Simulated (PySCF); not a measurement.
Gas-phase reaction: CH3NH2 + (CH3)2Si + C4H10 (isobutane) = H3SiN(CH3)2 + CH3C(CH3)2CH3

Energies from PySCF, thermal terms from the rigid-rotor harmonic-oscillator model, ideal gas at 1 bar. † marks an energy on the PBE0/def2-TZVP geometry and frequencies; other levels use their own. CCSD(T) freezes the core. 6-31G* has spherical d functions here. All species are closed-shell singlets. B3LYP is the form with VWN-RPA correlation. No R ln 2 is added for the mirror-image form of (CH3)2Si. (CH3)2Si: computed as isolated molecules; such fragments, hydroxides, amides, oligomers or adducts are transient or little studied in the gas. CCSD(T) isn't extrapolated to the basis-set limit. The harmonic model lacks anharmonicity and excited electronic states, which grow with temperature; levels with a mode under 35 cm⁻¹ are left out. Internal rotation in CH3NH2, (CH3)2Si, C4H10 (isobutane), H3SiN(CH3)2, CH3C(CH3)2CH3 is treated as a harmonic vibration of one conformer, which makes the entropy rough.

ΔH° and ΔS° at 298 K: B3LYP/6-31G* -177 kJ, -201 J/K; BLYP/def2-TZVP† -139 kJ, -197 J/K; CCSD(T)/def2-SVP† -200 kJ, -197 J/K.

### Question
With the heat capacities included, give log10 K (1 bar) at 800, 1000, 1400, 1600, 2500 K from B3LYP/6-31G*, BLYP/def2-TZVP†, CCSD(T)/def2-SVP†.

### Answer
```
T (K)  B3LYP/6-31G*  BLYP/def2-TZVP†  CCSD(T)/def2-SVP†
-----  ------------  ---------------  -----------------
800             1.1             -1.2                2.8
1000           -1.1             -2.9                0.3
1400           -3.6             -4.8               -2.5
1600           -4.3             -5.4               -3.4
2500           -6.1             -6.7               -5.4
```
